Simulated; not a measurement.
# Ba3PN (model cell, started as antiperovskite): a soft mode frozen in, part 2 of 3

Aim: this structure of Ba3PN (model cell, started as antiperovskite) is to be tested for unstable modes, and one is followed downhill.

DFT PBEsol, scalar-relativistic, plane waves, PAW; PAW set soft_1.

So far, highest frequency on the path or at a solved wavevector (cm⁻¹): step 2 (phonons on a q mesh) 376. Also lowest frequency on the path (cm⁻¹): step 2 -227.

The structure was built from a prototype and need not be the compound's stable phase.

**5. Energy along the mode, all amplitudes (two of the runs are shown above)**

An imaginary frequency means negative curvature, so the energy should fall and then rise again as anharmonic terms take over.

Numbers from this step:

* depth at the lowest point sampled: 1.104 meV/atom
* largest atomic shift at that point: 0.14 Å

Table of energy from the parent by largest atomic shift:

```tsv
largest atomic shift (Å)	energy from the parent (meV/atom)
0.000	0
0.040	-0.163
0.080	-0.568
0.140	-1.10
0.220	0.051
0.320	7.75
```

Displacement at unit largest shift by atom:

```tsv
atom	x (Å)	y (Å)	z (Å)	size
P1	0.00	0.00	0.00	0.00
P2	0.00	0.00	0.00	0.00
N3	-0.91	0.42	0.00	1.00
N4	0.91	-0.42	0.00	1.00
Ba5	0.00	0.00	0.00	0.00
Ba6	0.00	0.00	0.00	0.00
Ba7	0.19	-0.01	0.00	0.19
Ba8	-0.19	0.01	0.00	0.19
Ba9	0.03	-0.09	0.00	0.09
Ba10	-0.03	0.09	0.00	0.09
```

The lowest of the steps tried is at 0.14 Å, 1.10 meV/atom below the parent; the bottom of the well need not coincide with a step.

**6. Relaxation from the frozen mode**

Starting from the lowest point found, all atoms and the cell are let go, so that strain and other modes of the same symmetry can join in.

Input file input.yaml:

```yaml
crystal:
  lattice:
    - [5.3115276496, 0.0, 0.0]
    - [0.0, 5.3115276496, 0.0]
    - [0.0, 0.0, 10.6230552991]
  atoms:
    - { symbol: P, position: [0.0, 0.0, 0.0] }
    - { symbol: P, position: [0.0, 0.0, 0.5] }
    - { symbol: "N", position: [0.4760412063, 0.5109867194, 0.25] }
    - { symbol: "N", position: [0.5239587937, 0.4890132806, 0.75] }
    - { symbol: Ba, position: [0.5, 0.5, 0.5] }
    - { symbol: Ba, position: [0.5, 0.5, 0.0] }
    - { symbol: Ba, position: [0.504942248, -0.0003899818, 0.25] }
    - { symbol: Ba, position: [0.495057752, 0.0003899818, 0.75] }
    - { symbol: Ba, position: [0.0008504353, 0.4977336467, 0.25] }
    - { symbol: Ba, position: [-0.0008504353, 0.5022663533, 0.75] }
kpoints:
  mp_grid: { grid: [8, 8, 4] }
hamiltonian:
  xc: pbesol
  pseudopotentials: { kind: paw, paw: { folder: soft_1 }, xc_functional: pbe }
scf:
  occupations: { method: methfessel_paxton, width: 0.2 }
output:
  forces: true
  stress: true
  eigenvalues: true
relax:
  adjacent_minimum: "off"
  f_tol: 0.002
  max_steps: 120
  cell: { stress_tol: 0.03 }
```

The run is started by

```
$ dft run input.yaml --threads 4 --pin off --max-ram 16384MiB --backend cpu --events-out ev --progress --plain --runs-dir out
```

Numbers of over 12 decimals in the logs are rounded to 6 here.

Log:

```text
[...]
Crystal: 10 atoms, lattice volume = 299.701 Å³
Basis set: ecut = 420 eV, 5851 PW (Γ), exchange–correlation on 72×72×144 points (8 copies of the dense FFT grid, shifted against one another)
Bands: 50, of which v1, the nominal top of the filled ones, is band 40 counted from 1 (39 counted from 0)
Symmetry: 4 space group operations
[...]
k-points: 102 of 256
[...]
SCF iter   1: F=—  HF=-37421.399931 eV  |F-HF|=—  |Δ(HF+E_count)|=         —  Δρ=2.31e-2  dr2=3.91e0  ethr=3.10e-3  ⟨swp⟩=13.6  Hψ=31817  notcnv=0
[...]
SCF iter   9: F=-37420.518332 eV  HF=-37420.518332 eV  |F-HF|=4.87e-9  |Δ(HF+E_count)|=   5.57e-9  S|Δr|=    0.00e0  Δρ=1.24e-6  dr2=9.20e-9  ethr=1.25e-10  ⟨swp⟩=14.7  Hψ=27133  notcnv=0
SCF 1 converged in 9 iterations: F = -37420.518332 eV  dr2 = 9.20e-9
[...]
relax step   1: F+E_penalty+E_count = -37420.51833163 eV  Δ(F+E_penalty+E_count) = +0.000e0 eV  max|allowed force component| = 1.262e-1 eV/Å  Δτ_max = 0.0000 Å  P = -0.076 GPa  Ω = 299.701 Å³  (9 SCF iters, dr2 threshold 1.00e-7 eV, accepted)
Crystal: 10 atoms, lattice volume = 298.605 Å³
Basis set: ecut = 420 eV, 5847 PW (Γ), exchange–correlation on 72×72×144 points (8 copies of the dense FFT grid, shifted against one another)
[...]
SCF iter   6: F=-37420.547919 eV  HF=-37420.547919 eV  |F-HF|=3.39e-8  |Δ(HF+E_count)|=   1.75e-6  S|Δr|=    0.00e0  Δρ=7.51e-6  dr2=3.10e-7  ethr=1.24e-9  ⟨swp⟩=9.8  Hψ=25283  notcnv=0
SCF 2 converged in 6 iterations: F = -37420.547919 eV  dr2 = 3.10e-7
relax step   2: F+E_penalty+E_count = -37420.54791897 eV  Δ(F+E_penalty+E_count) = -2.959e-2 eV  max|allowed force component| = 1.509e-1 eV/Å  Δτ_max = 0.0855 Å  P = -0.073 GPa  Ω = 298.605 Å³  energy of the carried Pulay correction = +4.284e-4 eV  (6 SCF iters, dr2 threshold 9.96e-7 eV, accepted)
Crystal: 10 atoms, lattice volume = 296.893 Å³
Basis set: ecut = 420 eV, 5817 PW (Γ), exchange–correlation on 72×72×144 points (8 copies of the dense FFT grid, shifted against one another)
[...]
SCF iter   7: F=-37420.612795 eV  HF=-37420.612795 eV  |F-HF|=1.58e-7  |Δ(HF+E_count)|=   1.07e-7  S|Δr|=    0.00e0  Δρ=5.84e-6  dr2=3.08e-7  ethr=1.25e-9  ⟨swp⟩=10.5  Hψ=24937  notcnv=0
SCF 3 converged in 7 iterations: F = -37420.612795 eV  dr2 = 3.08e-7
[...]
relax step   3: F+E_penalty+E_count = -37420.61279520 eV  Δ(F+E_penalty+E_count) = -6.488e-2 eV  max|allowed force component| = 2.832e-1 eV/Å  Δτ_max = 0.1989 Å  P = -0.034 GPa  Ω = 296.893 Å³  energy of the carried Pulay correction = +1.101e-3 eV  (7 SCF iters, dr2 threshold 1.00e-6 eV, accepted)
[... from here on, the SCF cycles and remarks between the steps are left out ...]
relax step   4: F+E_penalty+E_count = -37420.67038656 eV  Δ(F+E_penalty+E_count) = -5.759e-2 eV  max|allowed force component| = 2.127e-1 eV/Å  Δτ_max = 0.1950 Å  P = +0.032 GPa  Ω = 295.938 Å³  energy of the carried Pulay correction = +1.478e-3 eV  (8 SCF iters, dr2 threshold 1.00e-6 eV, accepted)
relax step   5: F+E_penalty+E_count = -37420.70766331 eV  Δ(F+E_penalty+E_count) = -3.728e-2 eV  max|allowed force component| = 1.042e-1 eV/Å  Δτ_max = 0.1485 Å  P = -0.161 GPa  Ω = 296.370 Å³  energy of the carried Pulay correction = +1.307e-3 eV  (8 SCF iters, dr2 threshold 1.00e-6 eV, accepted)
relax step   6: F+E_penalty+E_count = -37420.71300619 eV  Δ(F+E_penalty+E_count) = -5.343e-3 eV  max|allowed force component| = 1.084e-1 eV/Å  Δτ_max = 0.0588 Å  P = -0.060 GPa  Ω = 295.339 Å³  energy of the carried Pulay correction = +1.715e-3 eV  (7 SCF iters, dr2 threshold 1.00e-6 eV, accepted)
relax step   7: F+E_penalty+E_count = -37420.71987514 eV  Δ(F+E_penalty+E_count) = -6.869e-3 eV  max|allowed force component| = 6.728e-2 eV/Å  Δτ_max = 0.0677 Å  P = +0.063 GPa  Ω = 295.068 Å³  energy of the carried Pulay correction = +1.822e-3 eV  (7 SCF iters, dr2 threshold 7.35e-7 eV, accepted)
relax step   8: F+E_penalty+E_count = -37420.72435776 eV  Δ(F+E_penalty+E_count) = -4.483e-3 eV  max|allowed force component| = 4.315e-2 eV/Å  Δτ_max = 0.0283 Å  P = +0.021 GPa  Ω = 295.029 Å³  energy of the carried Pulay correction = +1.837e-3 eV  (7 SCF iters, dr2 threshold 2.83e-7 eV, accepted)
relax step   9: F+E_penalty+E_count = -37420.72565948 eV  Δ(F+E_penalty+E_count) = -1.302e-3 eV  max|allowed force component| = 4.145e-2 eV/Å  Δτ_max = 0.0151 Å  P = +0.030 GPa  Ω = 294.913 Å³  energy of the carried Pulay correction = +1.883e-3 eV  (7 SCF iters, dr2 threshold 1.16e-7 eV, accepted)
relax step  10: F+E_penalty+E_count = -37420.72997380 eV  Δ(F+E_penalty+E_count) = -4.314e-3 eV  max|allowed force component| = 8.975e-3 eV/Å  Δτ_max = 0.0830 Å  P = +0.008 GPa  Ω = 295.116 Å³  energy of the carried Pulay correction = +1.803e-3 eV  (7 SCF iters, dr2 threshold 1.07e-7 eV, accepted)
relax step  11: F+E_penalty+E_count = -37420.73061776 eV  Δ(F+E_penalty+E_count) = -6.440e-4 eV  max|allowed force component| = 1.177e-2 eV/Å  Δτ_max = 0.0534 Å  P = -0.004 GPa  Ω = 295.176 Å³  energy of the carried Pulay correction = +1.780e-3 eV  (8 SCF iters, dr2 threshold 5.03e-9 eV, accepted)
relax step  12: F+E_penalty+E_count = -37420.73037751 eV  Δ(F+E_penalty+E_count) = +2.402e-4 eV  max|allowed force component| = 3.318e-2 eV/Å  Δτ_max = 0.0072 Å  P = +0.037 GPa  Ω = 295.051 Å³  energy of the carried Pulay correction = +1.829e-3 eV  (7 SCF iters, dr2 threshold 8.66e-9 eV, rejected (line search))
relax step  13: F+E_penalty+E_count = -37420.73066316 eV  Δ(F+E_penalty+E_count) = -4.540e-5 eV  max|allowed force component| = 1.942e-4 eV/Å  Δτ_max = 0.0016 Å  P = +0.001 GPa  Ω = 295.183 Å³  energy of the carried Pulay correction = +1.777e-3 eV  (8 SCF iters, accepted)
Basis set: ecut = 420 eV, 5757 PW (Γ), exchange–correlation on 80×72×144 points (8 copies of the dense FFT grid, shifted against one another)
[...]
SCF iter   7: F=-37420.731236 eV  HF=-37420.731236 eV  |F-HF|=1.46e-11  |Δ(HF+E_count)|=  1.46e-11  S|Δr|=    0.00e0  Δρ=2.11e-8  dr2=3.35e-12  ethr=1.00e-12  ⟨swp⟩=4.0  Hψ=14895  notcnv=0
SCF 14 converged in 7 iterations: F = -37420.731236 eV  dr2 = 3.35e-12
relax step  14: F+E_penalty+E_count = -37420.73123610 eV  Δ(F+E_penalty+E_count) = -5.729e-4 eV  max|allowed force component| = 4.126e-4 eV/Å  Δτ_max = 0.0000 Å  P = +0.001 GPa  Ω = 295.183 Å³  stress off target by 2.62e-2 GPa  SCF on the basis re-selected at this cell (its energy is not comparable with the rows above)  (7 SCF iters)
basis re-selected at this cell: Δ(F+E_penalty+E_count) = -5.729e-4 eV, ΔP = +0.000 GPa vs the last step (what re-selecting the basis moved, of the pressure what is left beyond the Pulay correction that the steps carried, after the strain that the cell walked since its last selection, with what the two solves' SCF thresholds leave and, on support functions, any second-order correction that the steps lacked; it is no measure of the basis error at this ecutwfc). The dense FFT grid was sized anew with the basis: this SCF ran on 40×36×72 points, the steps before it on 36×36×72, so part of this shift can come from that change (see relax.cell in the input reference). [rest of the remark cut]
SCF converged after 7 iterations
[...]
Free energy (F): -37420.731236 eV
[...]
Internal energy: -37420.738611 eV  (E = F + TS)
E sigma→0 (E₀):  -37420.733080 eV
Entropy (-TS):   0.007375 eV (0.737 meV/atom)
Fermi energy:    8.741894 eV
[...]
--- Forces (eV/Å), atoms counted from 1 ---
  atom   1  P      0.00000000    -0.00000000    -0.00000000
  atom   2  P      0.00000000    -0.00000000     0.00000000
  atom   3  N      0.00041256     0.00008772    -0.00000000
  atom   4  N     -0.00041256    -0.00008772     0.00000000
  atom   5  Ba    -0.00000000     0.00000000     0.00000000
  atom   6  Ba     0.00000000     0.00000000     0.00000000
  atom   7  Ba     0.00003210     0.00014367     0.00000000
  atom   8  Ba    -0.00003210    -0.00014367    -0.00000000
  atom   9  Ba    -0.00009196    -0.00003168    -0.00000000
  atom  10  Ba     0.00009196     0.00003168     0.00000000
  max |Σ_I F_I| component: 5.42e-20 eV/Å
--- Stress (GPa, compression-positive) ---
        0.020112       0.000738       0.000000
        0.000738      -0.026216       0.000000
        0.000000       0.000000       0.008034
  P = ⅓ Tr σ = 0.0006 GPa (0.006 kbar)
--- Band table (eV; the first three rows and the last of 102) ---
  k-point 0: bands = [... 36 lower, 8.0371, 8.3041, 8.4137, 8.7440, 8.9033, 9.0537, 9.0630, 9.3945, ... 6 higher]
  k-point 1: bands = [... 36 lower, 8.1458, 8.1783, 8.3507, 8.4321, 9.0787, 9.2998, 9.3077, 9.6621, ... 6 higher]
  k-point 2: bands = [... 36 lower, 7.9423, 7.9423, 8.2450, 8.2450, 9.4383, 9.4383, 9.7475, 9.7475, ... 6 higher]
  k-point 101: bands = [... 36 lower, 7.4542, 7.4542, 7.5414, 7.5414, 10.6890, 10.6890, 10.7664, 10.7664, ... 6 higher]
--- Relaxed structure (13 steps of the walk, 12 accepted, 1 SCFs on fresh bases) ---
  F+E_penalty+E_count = -37420.73123610 eV   max|allowed force component| = 4.126e-4 eV/Å   (the final SCF, on the basis selected at the relaxed cell)
  cell:  # Å, volume = 295.1827 Å³
    - [5.496899, -5.836997400427116e-5, 0.0]
    - [-5.836997400427116e-5, 5.011271, 0.0]
    - [0.0, 0.0, 10.715816]
  atoms:
    - { symbol: P, position: [0, 5.2255353726190465e-19, 0] }
    - { symbol: P, position: [0, 5.2255353726190465e-19, 0.500000] }
    - { symbol: N, position: [0.503720, 0.499981, 0.250000] }
    - { symbol: N, position: [0.496280, 0.500019, 0.750000] }
    - { symbol: Ba, position: [0.5, 0.500000, 0.500000] }
    - { symbol: Ba, position: [0.5, 0.500000, 0] }
    - { symbol: Ba, position: [0.623509, -1.431971235170659e-5, 0.250000] }
    - { symbol: Ba, position: [0.376491, 1.4319712351707244e-5, 0.750000] }
    - { symbol: Ba, position: [0.050114, 0.499985, 0.250000] }
    - { symbol: Ba, position: [-0.050114, 0.500015, 0.750000] }
```

The job ended after 5.4 min (4 threads of Arm Neoverse V2, shared host; peak memory 1.5 GiB; 21 min of CPU time).

Step by step:

```tsv
step	energy less that of the first step (eV)	largest force component (eV/Å)	pressure (GPa)	volume (Å³)
1	0.0000	0.1262	-0.08	299.70
2	-0.0296	0.1509	-0.07	298.61
3	-0.0945	0.2832	-0.03	296.89
4	-0.1521	0.2127	0.03	295.94
5	-0.1893	0.1042	-0.16	296.37
6	-0.1947	0.1084	-0.06	295.34
7	-0.2015	0.0673	0.06	295.07
8	-0.2060	0.0432	0.02	295.03
9	-0.2073	0.0414	0.03	294.91
10	-0.2116	0.0090	0.01	295.12
11	-0.2123	0.0118	0.00	295.18
12	-0.2120	0.0332	0.04	295.05
13	-0.2123	0.0002	0.00	295.18
14*	-0.2129	0.0004	0.00	295.18
```

Relaxation steps marked * repeat the geometry before them on a plane-wave basis chosen anew for their cell, so energy and pressure can jump there. Relaxation step 12 was tried and not accepted.

Forces are held to the 4 operations that the run works with; a distortion that breaks them can't arise in this run.

```tsv
cell as run	before	after	change
a (Å)	5.312	5.497	+3.5 %
b (Å)	5.312	5.011	-5.7 %
c (Å)	10.623	10.716	+0.9 %
volume (Å³/atom)	29.97	29.52	-1.5 %
```

The atoms that moved most (Å, as changes of fractional coordinates times the final cell):

```tsv
atom	dx	dy	dz	length
Ba7	0.652	0.002	0.000	0.652
Ba8	-0.652	-0.002	0.000	0.652
Ba9	0.271	0.011	0.000	0.271
Ba10	-0.271	-0.011	0.000	0.271
N3	0.152	-0.055	0.000	0.162
N4	-0.152	0.055	0.000	0.162
```

Numbers from this step:

```yaml
pressure: 6.44e-4 GPa
volume_per_atom: 29.52 Å³
```

The distorted start has space group P2_1/m; the relaxation ends in Pmma.

**7. The new phase in its own primitive cell**

The relaxed structure is symmetrised, reduced to its primitive cell and relaxed tightly, as its phonons need.

input.yaml, the sections that differ from step 6:

```yaml
crystal:
  lattice:
    - [10.7158161853, 0.0, 0.0]
    - [0.0, 5.0112707349, 0.0]
    - [0.0, 0.0, 5.4968988116]
  atoms:
    - { symbol: P, position: [0.0, 0.0, 0.0] }
    - { symbol: P, position: [0.5, 0.0, 0.0] }
    - { symbol: "N", position: [0.75, 0.5, 0.4962796811] }
    - { symbol: "N", position: [0.25, 0.5, 0.5037203189] }
    - { symbol: Ba, position: [0.5, 0.5, 0.5] }
    - { symbol: Ba, position: [0.0, 0.5, 0.5] }
    - { symbol: Ba, position: [0.75, 0.0, 0.3764906439] }
    - { symbol: Ba, position: [0.25, 0.0, 0.6235093561] }
    - { symbol: Ba, position: [0.75, 0.5, 0.9498861926] }
    - { symbol: Ba, position: [0.25, 0.5, 0.0501138074] }
kpoints:
  mp_grid: { grid: [4, 8, 8] }
relax:
  adjacent_minimum: "off"
  f_tol: 0.001
  max_steps: 60
  cell: { stress_tol: 0.01 }
# hamiltonian, scf, output: as in step 6
```

Log:

```text
[...]
Crystal: 10 atoms, lattice volume = 295.183 Å³
Basis set: ecut = 420 eV, 5757 PW (Γ), exchange–correlation on 144×72×80 points (8 copies of the dense FFT grid, shifted against one another)
Bands: 50, of which v1, the nominal top of the filled ones, is band 40 counted from 1 (39 counted from 0)
Symmetry: 8 space group operations
[...]
k-points: 75 of 256
[...]
atoms:
    - { symbol: P, position: [0, 0.0, 0] }
    - { symbol: P, position: [0.5, 0.0, 0] }
    - { symbol: N, position: [0.75, 0.5, 0.496309] }
    - { symbol: N, position: [0.25, 0.5, 0.503691] }
    - { symbol: Ba, position: [0.5, 0.5, 0.5] }
    - { symbol: Ba, position: [0, 0.5, 0.5] }
    - { symbol: Ba, position: [0.75, 0.0, 0.375879] }
    - { symbol: Ba, position: [0.25, 0.0, 0.624121] }
    - { symbol: Ba, position: [0.75, 0.5, 0.949509] }
    - { symbol: Ba, position: [0.25, 0.5, 0.050491] }
[key lines of the parts left out:]
SCF converged after 5 iterations
Free energy (F): -37420.731273 eV
Fermi energy:    8.739167 eV
P = ⅓ Tr σ = -0.0005 GPa (-0.005 kbar)
```

Elapsed: 1.8 min, on 4 threads; peak memory 1.3 GiB.

Little changed from the start: no atom moved by 0.005 Å and no cell edge by 0.1 %.

Numbers from this step:

- pressure: -4.92e-4 GPa

The largest force component left is 0.18 meV/Å and the pressure is 0.000 GPa, within the tolerances set. The cell now holds 29.52 Å³/atom.

(Part 2 of 3 ends here.)

[Logs are printed without paths, hosts, clocks, repeated set-up lines and the standing remarks that a program may print on its own settings, such as how far it seeks lower states.]

[Hosts, paths, dates, database ids (printed as entryN), source tags and the programs' standing remarks are cut or masked in the printed files.]
